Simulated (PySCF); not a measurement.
Here is a job for PySCF.
```python
from pyscf import gto, scf, dft, tdscf

mol = gto.Mole()
mol.atom = '''
    F     1.53116293   -0.01509134    0.05841635
    Si    0.00000000   -0.00000000   -0.00000000
    F    -0.75429225    1.33373056    0.01749595
    F    -0.77687067   -1.31863923   -0.07591231
'''
mol.basis = '6-31g*'
mol.charge = 1
mol.verbose = 3
mol.build()

mf = dft.RKS(mol)
mf.xc = 'lc_wpbe'
mf.kernel()
td = mf.TDA()
td.nstates = 5
td.kernel()
td.analyze()
```

Problem. What does this run give for the HOMO-LUMO gap, total energy, HOMO energy, number of basis functions, excitation energies found?

Solution. 
- HOMO-LUMO gap: 15.88 eV
- total energy: -588.5197 Eh
- HOMO energy: -22.96 eV
- number of basis functions: 60
- excitation energies found: 8.91, 9.54, 9.54, 10.10, 10.10 eV
